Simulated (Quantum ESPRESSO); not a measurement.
AlTlO₂, space group Fd-3m (No. 227):

```
AlTlO2
1.0
    0.00000     4.04272     4.04272
    4.04272     0.00000     4.04272
    4.04272     4.04272     0.00000
Al Tl O
2 2 4
Cartesian
  2.02136   2.02136   2.02136
  0.00000   0.00000   0.00000
  6.06408   6.06408   6.06408
  4.04272   4.04272   4.04272
  1.01068   1.01068   1.01068
  1.01068   3.03204   3.03204
  3.03204   3.03204   1.01068
  3.03204   1.01068   3.03204
```
The cell comes from the Materials Project (a computed structure). It is AlTlO2 in Fd-3m; whether this form has been observed was not checked. Stability against distortions was not tested.

```json
[
 {"site": "Al", "Wyckoff letter": "b", "site symmetry": "-43m"},
 {"site": "Tl", "Wyckoff letter": "a", "site symmetry": "-43m"},
 {"site": "O", "Wyckoff letter": "d", "site symmetry": "-3m"}
]
```

Cores are frozen. Against all-electron runs on small test molecules, this scheme's |Vzz| missed by −2 to +6 % on O.

Question: Where does symmetry force the field gradient to vanish or to be axial, and what does the PAW reconstruction of the field gradient on a scalar-relativistic PBE ground state (a modified build of Quantum ESPRESSO, JTH datasets) give?

Answer: 
```csv
site,by symmetry,Vzz (a.u.),η_Q
Al,vanishes (cubic site),0,–
Tl,vanishes (cubic site),0,–
O,"axial, η = 0 (an axis of order 3 or more)",0.217,0.00
```
